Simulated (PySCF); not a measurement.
Gas-phase reaction: 3 SiH3Cl + C4H10 (isobutane) + C2H2 (acetylene) ⇌ 3 (CH3)2Si + 3 HCl

Method: PySCF energies plus ideal-gas RRHO corrections (1 bar). † marks an energy on the PBE0/def2-TZVP geometry and frequencies; other levels use their own. MP2 freezes the core. 6-31G* has spherical d functions here. All species are closed-shell singlets. B3LYP is the form with VWN-RPA correlation. No R ln 2 is added for the mirror-image form of (CH3)2Si. (CH3)2Si: computed as isolated molecules; such fragments, hydroxides, amides, oligomers or adducts are transient or little studied in the gas. MP2 isn't extrapolated to the basis-set limit; its ΔH°(298 K) is 523.6 kJ in def2-SVP and 513.0 kJ in def2-TZVPP. The harmonic model lacks anharmonicity and excited electronic states, which grow with temperature; levels with a mode under 35 cm⁻¹ are left out. Internal rotation in C4H10 (isobutane), (CH3)2Si is treated as a harmonic vibration of one conformer, which makes the entropy rough.

ΔH° and ΔS° at 298 K: B3LYP/6-31G* 481 kJ, 213 J/K; B3LYP/def2-TZVP† 473 kJ, 206 J/K; MP2/def2-SVP† 524 kJ, 206 J/K.

### Question
With the heat capacities included, give log10 K (1 bar) at 500, 800, 1000, 1600, 1800 K from B3LYP/6-31G*, B3LYP/def2-TZVP†, MP2/def2-SVP†.

### Answer
```
T (K)  B3LYP/6-31G*  B3LYP/def2-TZVP†  MP2/def2-SVP†
-----  ------------  ----------------  -------------
500           -38.9             -38.4          -43.7
800           -19.8             -19.6          -22.9
1000          -13.5             -13.3          -16.0
1600           -4.0              -4.0           -5.7
1800           -2.3              -2.3           -3.8
```
